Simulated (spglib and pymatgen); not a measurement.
**LaS$_{2}$ in P4/nmm**

Space group P4/nmm, origin choice 1 (No. 129); a = b = 4.0463 Å, c = 8.3177 Å, α = β = γ = 90.00°

| atom | site | symmetry | x | y | z |
|---|---|---|---|---|---|
| La | 2c | 4mm | 0.5000 | 0.0000 | 0.2758 |
| S | 2c | 4mm | 0.0000 | 0.5000 | 0.3640 |
| S | 2a | -4m2 | 0.0000 | 0.0000 | 0.0000 |

### Question
How many optical modes are there at Γ, of which symmetry, and which show in IR and Raman spectra?

### Answer
Point group 4/mmm, 6 atoms in the primitive cell, 18 modes. Γ = 2A1g + B1g + 3Eg + 3A2u + 3Eu. Acoustic: A2u + Eu. IR active: 2A2u + 2Eu. Raman active: 2A1g + B1g + 3Eg. Silent: none. (Labels as in phonopy's character tables, standard setting.)

Structure: Materials Project mp-1018751, relaxed with DFT. Worked out with spglib and pymatgen to 0.01 Å.
